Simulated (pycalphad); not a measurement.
CALPHAD calculation (pycalphad, COST 507 light-alloy database (1999)), 1 atm. The database dates from 1999; later assessments differ in places, in temperatures and in the compounds included. Amounts are mole fractions of atoms.

### Question
Give the equilibrium state of Mn-37.8Al (at.%) at 1520 K.

### Answer
hcp, fraction 0.719, with 36.3 Al at.%; liquid, fraction 0.281, with 41.7 Al at.%.

### Question
Give the equilibrium state of Mn-37.8Al (at.%) at 1320 K.

### Answer
```
T = 1320.00 K, P = 101325 Pa, N = 1 mol of atoms
G = -86423 J/mol, H = 15127 J/mol, S = 76.93 J/(mol K)  (SER reference)
chemical potentials (J/mol): Mn -84056, Al -90317
phase             fraction      x(Mn)      x(Al)
BCC_A2              0.6813     0.6239     0.3761
HCP_A3              0.3187     0.6180     0.3820
```

BCC_A2 is bcc; HCP_A3 is hcp. The hcp model here describes the intermediate ε phase of Al-Mn.
